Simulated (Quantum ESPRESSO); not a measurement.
**Si1-xGex: energy of mixing**

What does it cost to mix the two end members?

Calculated with Quantum ESPRESSO 7.5, PBEsol, GBRV 1.5 ultrasoft potentials, cutoff 680 eV, Fermi–Dirac smearing 0.02 eV, k-mesh 4×4×4, no spin polarisation, no spin-orbit coupling.

Each composition is one ordered cell of the diamond structure with 16 sites to fill (x is the share of Ge on the Si sites), chosen so that its near-neighbour pairs are as close to random as the cell allows, with cell and atoms relaxed. The cell at x = 0.125: a = 7.7179 Å, b = 7.7179 Å, c = 7.7185 Å, α = 60.00°, β = 60.00°, γ = 60.00°.

```csv
atom,x,y,z
Ge,0.7500,0.2500,0.2500
Ge,0.7500,0.2500,0.7500
Si,0.2500,0.2500,0.2500
Si,0.3709,0.3765,0.3763
Si,0.2500,0.2500,0.7500
Si,0.3709,0.3765,0.8763
Si,0.2500,0.7500,0.2500
Si,0.3749,0.8749,0.3751
Si,0.2500,0.7500,0.7500
Si,0.3749,0.8749,0.8751
Si,0.8777,0.3777,0.3723
Si,0.8777,0.3777,0.8723
Si,0.7500,0.7500,0.2500
Si,0.8765,0.8709,0.3763
Si,0.7500,0.7500,0.7500
Si,0.8765,0.8709,0.8763
```

| x | formula | space group | mixing energy for each mixed site (meV) |
| --- | --- | --- | --- |
| 0 | Si | Fd-3m | 0.0 |
| 0.125 | Si7Ge | Amm2 | 5.2 |
| 0.25 | Si3Ge | Cm | 9.4 |
| 0.375 | Si5Ge3 | Cm | 11.9 |
| 0.5 | SiGe | Ama2 | 13.2 |
| 0.625 | Si3Ge5 | Cm | 12.8 |
| 0.75 | SiGe3 | Cm | 10.7 |
| 1 | Ge | Fd-3m | 0.0 |

**Question.** Fit the trend and give the value at x = 0.875, a row left out above.

The law is y = (1 − x) y0 + x y1 − b x(1 − x). With w = x(1 − x) and δ the distance of each inner row from the straight line, b = −Σδw/Σw².

```
    x       w     δ
0.125  0.1094   5.2
 0.25  0.1875   9.4
0.375  0.2344  11.9
  0.5  0.2500  13.2
0.625  0.2344  12.8
 0.75  0.1875  10.7
```

Σδw = 13.43 and Σw² = 0.2546, so b = −53 meV. At x = 0.875 the law gives 5.8 meV. The run itself gives 6.4 meV, so the estimate misses by 0.6 meV; the fitted rows themselves lie up to 0.8 meV off the law.

The interaction parameter of a regular solution is Ω = −b = 53 meV for each mixed site. It is positive, and Ω/2k_B = 306 K is the top of the miscibility gap in that model, a rough figure that leaves out vibrations, ordering and substrate strain.

One small ordered cell stands for each composition, so a random alloy may differ.

Measured cost of this study's runs, whether or not they are used above (Quantum ESPRESSO's pw.x, PBEsol, 16 atoms, k-mesh 4×4×4, cutoff 680.3 eV), on shared hosts:

| run | formula | hardware | wall time |
| --- | --- | --- | --- |
| cell relaxation, bands at fixed density and linear response | Si | 8 MPI ranks of Arm Neoverse V1 | 18 min |
| cell relaxation and bands at fixed density | Si7Ge | 8 MPI ranks of Arm Neoverse V1 | 9.8 min |
| cell relaxation, bands at fixed density and linear response | Si3Ge | 8 MPI ranks of Arm Neoverse N1 | 90 min |
| cell relaxation and bands at fixed density | Si5Ge3 | 8 MPI ranks of Arm Neoverse V1 | 14 min |
| cell relaxation and bands at fixed density | SiGe | 8 MPI ranks of Arm Neoverse N1 | 28 min |
| cell relaxation and bands at fixed density | Si3Ge5 | 8 MPI ranks of Arm Neoverse V2 | 15 min |
| cell relaxation and bands at fixed density | SiGe3 | 4 MPI ranks of Arm Neoverse V2 | 32 min |
| cell relaxation and bands at fixed density | SiGe7 | 8 MPI ranks of Arm Neoverse V1 | 23 min |
| cell relaxation | Ge | 8 MPI ranks of Arm Neoverse V2 | 4.5 min |

[Logs are printed without paths, hosts, clocks, repeated set-up lines and the standing remarks that a program may print on its own settings, such as how far it seeks lower states.]
